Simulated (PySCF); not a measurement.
In(OH)2(NH2) (H4InNO2), SMILES [In]([OH])([NH2])[OH]. Atoms are numbered in the order given.

```xyz
8

In     0.0170    -0.0101    -0.0015
O     -1.5439    -1.1291    -0.6001
H     -1.6658    -1.9111    -0.0438
O      0.1566     1.7506    -0.9482
H     -0.5566     1.8455    -1.5957
N      1.2632    -0.4400     1.5635
H      2.1314     0.0952     1.5236
H      1.5125    -1.4269     1.6336
```
Charge 0, spin multiplicity 1.

The structure is a stationary point at B3LYP-D3(BJ)/def2-SVP. The def2 effective core potentials stand for the cores of In; spin–orbit coupling is left out. Other conformers were not sampled.

Calculation: PySCF with B3LYP-D3(BJ)/def2-SVP.

Frequencies are harmonic and unscaled.

Computed normal modes with their intensities:
```csv
mode,ν (cm⁻¹),IR (km/mol),Raman (Å⁴/amu),depolarisation,moving atoms (share of kinetic energy)
1,110,9.7,3.2,0.74,"N 42 %, O 28 %, H 16 %, In 13 %"
2,128,21.2,2.1,0.75,"O 75 %, In 12 %, H 11 %"
3,138,21.9,0.5,0.27,"O 42 %, In 30 %, N 20 %, H 8 %"
4,186,52.6,0.4,0.61,H 97 %
5,239,67.2,0.7,0.75,"H 90 %, O 8 %"
6,285,96.6,0.8,0.63,H 92 %
7,478,110.4,23.0,0.05,"N 51 %, H 44 %"
8,580,45.6,23.1,0.10,"O 73 %, H 17 %"
9,604,85.7,6.3,0.61,"O 79 %, In 16 %"
10,622,37.5,5.6,0.75,"N 35 %, H 31 %, O 19 %, In 15 %"
11,784,34.0,0.9,0.55,H 94 %
12,821,39.9,0.7,0.74,H 91 %
13,842,95.4,2.0,0.75,H 92 %
14,1530,8.4,3.2,0.63,"H 92 %, N 8 %"
15,3502,9.7,176.2,0.09,H 96 %
16,3599,11.2,102.9,0.75,"H 92 %, N 8 %"
17,3819,49.3,136.2,0.28,H 94 %
18,3823,34.9,145.3,0.25,H 94 %
```
